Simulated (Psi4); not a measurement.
Approach curve of the dimer F6Si2 ··· H2S (SMILES F[Si](F)(F)[Si](F)(F)F and S). Monomers: optimised at B3LYP-D3(BJ) (def2-TZVP), held rigid. Orientation: a higher rigid-body minimum at GFN2-xTB. Only R, the distance of the centres of mass, is varied, so the lowest point isn't the relaxed dimer.

Geometry at R = 5.28 Å (first 8 atoms: monomer A):
```
11

F      1.8175    -0.3611    -1.3112
Si     1.1569    -0.1003     0.1001
F      1.7770     1.2219     0.7027
F      1.5332    -1.3032     1.0530
Si    -1.1569     0.1003    -0.1005
F     -1.5343     1.3071    -1.0480
F     -1.7764    -1.2196    -0.7085
F     -1.8170     0.3548     1.3123
S      3.9359    -3.4851    -0.9131
H      3.4441    -2.4414    -1.5997
H      3.3184    -3.1085     0.2180
```

Levels: PBE/def2-TZVP, counterpoise-corrected (Psi4); PBE-D3(BJ)/def2-TZVP, counterpoise-corrected (Psi4); wB97X-D/def2-TZVP, counterpoise-corrected (Psi4).

Interaction energies in kJ/mol; the last columns give the difference from wB97X-D:

```csv
R / Å,PBE/def2-TZVP,PBE-D3(BJ)/def2-TZVP,wB97X-D/def2-TZVP,PBE/def2-TZVP − wB97X-D/def2-TZVP,PBE-D3(BJ)/def2-TZVP − wB97X-D/def2-TZVP
4.88,3.49,-1.92,1.37,2.12,-3.29
5.05,0.05,-4.68,-1.91,1.96,-2.77
5.28,-1.74,-5.61,-3.44,1.70,-2.17
5.49,-2.07,-5.24,-3.54,1.47,-1.70
5.64,-1.98,-4.70,-3.31,1.33,-1.40
5.98,-1.47,-3.38,-2.57,1.10,-0.81
6.29,-1.00,-2.36,-1.92,0.92,-0.44
6.76,-0.49,-1.31,-1.13,0.64,-0.18
7.50,-0.15,-0.54,-0.51,0.35,-0.04
8.47,-0.05,-0.21,-0.21,0.16,0.00
9.75,-0.02,-0.08,-0.08,0.06,0.00
```

PBE/def2-TZVP is furthest from wB97X-D/def2-TZVP at 4.88 (2.12 kJ/mol, above); its mean absolute difference over the points is 1.07 kJ/mol.

PBE-D3(BJ)/def2-TZVP is furthest from wB97X-D/def2-TZVP at 4.88 (-3.29 kJ/mol, below); its mean absolute difference over the points is 1.16 kJ/mol.
